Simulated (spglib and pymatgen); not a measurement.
Space group Pnma (No. 62); a = 7.3748 Å, b = 3.9351 Å, c = 16.2321 Å, α = β = γ = 90.00°

```tsv
atom	site	symmetry	x	y	z
Ce	4c	.m.	0.1728	0.2500	0.0591
Ce	4c	.m.	0.0530	0.2500	0.2836
Zn	4c	.m.	0.1184	0.2500	0.8481
Zn	4c	.m.	0.0024	0.7500	0.4398
Rh	4c	.m.	0.2505	0.2500	0.4375
Rh	4c	.m.	0.2452	0.2500	0.6850
```

Task: How many optical modes are there at Γ, of which symmetry, and which show in IR and Raman spectra?

Result: Point group mmm, 24 atoms in the primitive cell, 72 modes. Γ = 12Ag + 6B1g + 12B2g + 6B3g + 6Au + 12B1u + 6B2u + 12B3u. Acoustic: B1u + B2u + B3u. IR active: 11B1u + 5B2u + 11B3u. Raman active: 12Ag + 6B1g + 12B2g + 6B3g. Silent: 6Au. (Labels as in phonopy's character tables, standard setting.)

Coordinates from mp-607738 of the Materials Project (computed, not measured). Analysis: spglib and pymatgen, 0.01 Å.
